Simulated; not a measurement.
Bond stretch in PH (cation, charge +1), lowest doublet found (which spin is the ground state isn't settled by this scan).

Levels: CASSCF(5,5)/aug-cc-pVTZ.

The active space was taken from AVAS on the full valence shells. The lowest solution found at each distance is kept, so the active orbitals can change their character along the curve. Natural occupation numbers of the active orbitals:

```tsv
R / Å	occupations
1.00	2.00 1.92 1.00 0.06 0.02
1.08	2.00 1.92 1.00 0.06 0.02
1.14	2.00 1.92 1.00 0.06 0.02
1.19	2.00 1.92 1.00 0.06 0.02
1.25	2.00 1.92 1.00 0.06 0.02
1.30	1.99 1.93 1.00 0.06 0.02
1.36	1.98 1.93 1.00 0.06 0.02
1.39	1.98 1.93 1.00 0.06 0.03
1.44	1.98 1.93 1.00 0.06 0.03
1.49	1.98 1.93 1.00 0.06 0.03
1.55	1.97 1.93 1.00 0.06 0.04
1.64	1.97 1.93 1.00 0.06 0.05
1.74	1.97 1.92 1.00 0.06 0.06
1.86	1.96 1.90 1.00 0.09 0.05
2.01	1.96 1.86 1.00 0.12 0.05
2.23	1.96 1.78 1.00 0.21 0.05
2.43	1.96 1.68 1.00 0.31 0.05
2.70	1.96 1.52 1.00 0.48 0.04
3.05	1.96 1.32 1.00 0.67 0.04
3.48	1.96 1.17 1.00 0.82 0.04
```

The scan ran from 1.00 to 4.68 Å; beyond the distances shown full CI changes its symmetry label. The natural occupations jump between 1.25 and 1.30 Å in the active space behind CASSCF(5,5).
